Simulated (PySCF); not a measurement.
Gas-phase reaction: SiCl4 + 2 H3SiSiCl3 ⇌ 5 SiHCl2 + H

Energies from PySCF, thermal terms from the rigid-rotor harmonic-oscillator model, ideal gas at 1 bar. † marks an energy on the PBE0/def2-TZVP geometry and frequencies. MP2 and CCSD(T) freeze the core. Open shells (unrestricted): SiHCl2 (multiplicity 2), H (multiplicity 2); the rest are closed-shell singlets. H3SiSiCl3, SiHCl2: computed as isolated molecules; such fragments, hydroxides, amides, oligomers or adducts are transient or little studied in the gas. MP2 isn't extrapolated to the basis-set limit. CCSD(T) isn't extrapolated to the basis-set limit.

| level | ΔH°(298 K), kJ |
|---|---|
| BLYP/def2-TZVP† | 892 |
| CCSD(T)/def2-SVP† | (withheld) |
| M06-2X/def2-TZVP† | (withheld) |
| MP2/def2-TZVPP† | 1030 |
| ωB97M-V/def2-TZVP† | 1049 |

Question: What belongs in the gaps?

Answer: 
- CCSD(T)/def2-SVP†, ΔH°(298 K), kJ: 1004
- M06-2X/def2-TZVP†, ΔH°(298 K), kJ: 976
